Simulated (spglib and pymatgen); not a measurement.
Simulated powder pattern, Cu Kα, λ = 1.54184 Å (kinematic, ideal powder, no thermal factors, no anomalous dispersion; the 14 strongest lines at most, above 1 %, up to 2θ = 90°):

| 2θ (°) | I/Imax (%) |
|---|---|
| 16.37 | 39 |
| 27.69 | 20 |
| 34.45 | 100 |
| 37.13 | 59 |
| 40.20 | 33 |
| 43.67 | 18 |
| 46.87 | 30 |
| 47.49 | 15 |
| 48.51 | 27 |
| 53.51 | 9.9 |
| 58.57 | 15 |
| 65.21 | 12 |
| 68.94 | 18 |
| 78.63 | 16 |

Pick the candidate that matches the pattern.
A) La(BOs)4, P4₂/n, origin choice 1 (No. 86), a = b = 7.6579 Å, c = 4.0072 Å, α = β = γ = 90.00°
B) La6OsI10, P-1 (No. 2), a = 8.1074 Å, b = 10.0895 Å, c = 10.2696 Å, α = 108.47°, β = 97.37°, γ = 105.47°
C) La(P3Os)4, Im-3 (No. 204), a = b = c = 8.1046 Å, α = β = γ = 90.00°

A, La(BOs)4, P4₂/n, origin choice 1 (No. 86), a = b = 7.6579 Å, c = 4.0072 Å, α = β = γ = 90.00°

Other candidates: La(P3Os)4, DFT-relaxed, Materials Project mp-1021506; La6OsI10, DFT-relaxed, Materials Project mp-31322.

Coordinates from mp-1188221 of the Materials Project (computed, not measured). (spglib and pymatgen; tolerance 0.01 Å.)
